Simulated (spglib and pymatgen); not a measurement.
Mn(IO3)2 in P2₁

Space group P2₁ (No. 4); a = 5.6094 Å, b = 5.0306 Å, c = 9.6677 Å, α = γ = 90.00°, β = 90.26°

```csv
atom,site,symmetry,x,y,z
Mn,2a,1,0.7337,0.1867,0.2444
I,2a,1,0.2382,0.2520,0.4328
I,2a,1,0.2330,0.7674,0.1004
O,2a,1,0.6524,0.4017,0.0609
O,2a,1,0.1633,0.4618,0.5795
O,2a,1,0.5104,0.4213,0.3799
O,2a,1,0.0456,0.4531,0.8935
O,2a,1,0.4055,0.9688,0.2215
O,2a,1,0.0385,0.4120,0.3086
```

Problem. Decompose the zone-centre vibrations into irreducible representations and say which are IR or Raman active.

Solution. Point group 2, 18 atoms in the primitive cell, 54 modes. Γ = 27A + 27B. Acoustic: A + 2B. IR active: 26A + 25B. Raman active: 26A + 25B. Silent: none. (Labels as in phonopy's character tables, standard setting.)

Structure: Materials Project mp-554980, relaxed with DFT. Worked out with spglib and pymatgen to 0.01 Å.
